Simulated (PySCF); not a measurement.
Gas-phase reaction: 2 GeH₂Cl₂ + GeH₂ ⇌ 2 GeH₃ + GeCl₄

Method: PySCF energies plus ideal-gas RRHO corrections (1 bar). † marks an energy on the PBE0/def2-TZVP geometry and frequencies; other levels use their own. CCSD(T) freezes the core. 6-31G* has spherical d functions here. Open shells (unrestricted): GeH₃ (multiplicity 2); the rest are closed-shell singlets. B3LYP is the form with VWN-RPA correlation. Ge: all electrons, no relativistic terms. GeH₂, GeH₃: computed as isolated molecules; such fragments, hydroxides, amides, oligomers or adducts are transient or little studied in the gas. CCSD(T) isn't extrapolated to the basis-set limit.

```json
[
 {"level": "B3LYP/6-31G*", "ΔH°(298 K), kJ": "___"},
 {"level": "CCSD(T)/def2-TZVPP†", "ΔH°(298 K), kJ": "106"},
 {"level": "M06-2X/def2-TZVP†", "ΔH°(298 K), kJ": "___"},
 {"level": "PBE/def2-SVP", "ΔH°(298 K), kJ": "100"},
 {"level": "r2SCAN/def2-TZVP†", "ΔH°(298 K), kJ": "82"}
]
```

Fill in the missing entries.


- B3LYP/6-31G*, ΔH°(298 K), kJ: 125
- M06-2X/def2-TZVP†, ΔH°(298 K), kJ: 97
